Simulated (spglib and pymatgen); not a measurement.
```cif
data_As4Ho4Pd4
_chemical_formula_sum 'Ho4 As4 Pd4'
_space_group_name_H-M_alt 'Pnma'
_space_group_IT_number 62
_space_group_name_Hall '-P 2ac 2n'
_cell_length_a 7.02838
_cell_length_b 4.09498
_cell_length_c 7.89368
_cell_angle_alpha 90.000
_cell_angle_beta 90.000
_cell_angle_gamma 90.000
loop_
_space_group_symop_operation_xyz
  'x, y, z'
  '-x, -y, -z'
  '-x+1/2, -y, z+1/2'
  'x+1/2, y, -z+1/2'
  'x+1/2, -y+1/2, -z+1/2'
  '-x+1/2, y+1/2, z+1/2'
  '-x, y+1/2, -z'
  'x, -y+1/2, z'
loop_
_atom_site_label
_atom_site_type_symbol
_atom_site_symmetry_multiplicity
_atom_site_Wyckoff_symbol
_atom_site_fract_x
_atom_site_fract_y
_atom_site_fract_z
_atom_site_occupancy
Ho1 Ho 4 c 0.03197 0.25000 0.19251 1
As1 As 4 c 0.24608 0.25000 0.87984 1
Pd1 Pd 4 c 0.14268 0.25000 0.56322 1
```

Task: Do the factor-group analysis of the Γ-point phonons.

Result: Point group mmm, 12 atoms in the primitive cell, 36 modes. Γ = 6Ag + 3B1g + 6B2g + 3B3g + 3Au + 6B1u + 3B2u + 6B3u. Acoustic: B1u + B2u + B3u. IR active: 5B1u + 2B2u + 5B3u. Raman active: 6Ag + 3B1g + 6B2g + 3B3g. Silent: 3Au. (Labels as in phonopy's character tables, standard setting.)

Task: State what symmetry allows for the dielectric, piezoelectric and elastic tensors.

Result: 
| Item | Value |
|---|---|
| Point group | mmm |
| Centre of inversion | yes |
| Chiral (Sohncke) group | no |
| Spontaneous polarisation | forbidden |
| Dielectric tensor | 3 independent; non-zero ε11, ε22, ε33 |
| Piezoelectric tensor | all zero |
| Elastic tensor | 9 independent; non-zero C11, C12, C13, C22, C23, C33, C44, C55, C66 |

(Cartesian frame: a along x, b in the xy plane; Voigt indices.)

The structure is the DFT-relaxed one (GGA, GGA+U or r2SCAN) of Materials Project entry mp-8952. Worked out with spglib and pymatgen to 0.01 Å.
